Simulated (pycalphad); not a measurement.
## Phase fractions of Al-10.05Fe (at.%)

Computed with pycalphad from the COST 507 light-alloy database (1999), at 1 atm. The database dates from 1999; later assessments differ in places, in temperatures and in the compounds included. Amounts are mole fractions of atoms.

| T (°C) | liquid | AL13FE4 | fcc |
|---|---|---|---|
| 1057 | 1.000 | - | - |
| 977 | 0.871 | 0.129 | - |
| 897 | (withheld) | (withheld) | - |
| 817 | 0.671 | 0.329 | - |
| 737 | 0.626 | 0.374 | - |
| 657 | 0.599 | 0.401 | - |
| 577 | - | 0.424 | 0.576 |
| 497 | - | 0.425 | 0.575 |
| 417 | - | (withheld) | (withheld) |
| 337 | - | 0.427 | 0.573 |
| 257 | - | 0.427 | 0.573 |

### Question
What belongs in the gaps?

### Answer

- 897, liquid: 0.743
- 897, AL13FE4: 0.257
- 417, AL13FE4: 0.426
- 417, fcc: 0.574

Database names, with the compositions (at.%) that they take in these runs: AL13FE4: Al 76 Fe 24.
